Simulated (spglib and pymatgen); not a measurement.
```
Nd4CdPd
1.0
    0.00000     7.06545     7.06545
    7.06545     0.00000     7.06545
    7.06545     7.06545     0.00000
Nd Cd Pd
16 4 4
Cartesian
  4.96885   9.16205   4.96885
  4.96885   4.96885   9.16205
  9.16205   9.16205   9.16205
  9.16205   4.96885   4.96885
  2.72048   7.06545   7.06545
  7.06545   7.06545  11.41042
 11.41042   7.06545   7.06545
  7.06545   7.06545   2.72048
  7.06545   2.72048   7.06545
  7.06545  11.41042   7.06545
  0.91201   3.53273   3.53273
  3.53273   3.53273   6.15344
  6.15344   3.53273   3.53273
  3.53273   3.53273   0.91201
  3.53273   0.91201   3.53273
  3.53273   6.15344   3.53273
  8.19380   5.93710   8.19380
  8.19380   8.19380   5.93710
  5.93710   5.93710   5.93710
  5.93710   8.19380   8.19380
  9.09832  12.09803   9.09832
  9.09832   9.09832  12.09803
 12.09803  12.09803  12.09803
 12.09803   9.09832   9.09832
```

Compute the reciprocal basis b1, b2, b3 (a_i·b_j = 2π δ_ij).

rows in 1/Å:
```
-0.4446   0.4446   0.4446
 0.4446  -0.4446   0.4446
 0.4446   0.4446  -0.4446
```

Zone volume 0.3516 Å⁻³.

How many irreducible k-points remain of a Γ-centred 4×4×4 mesh, with time reversal?

8 of 64.

Structure: Materials Project mp-1209976, relaxed with DFT. By spglib and pymatgen, symprec 0.01 Å.
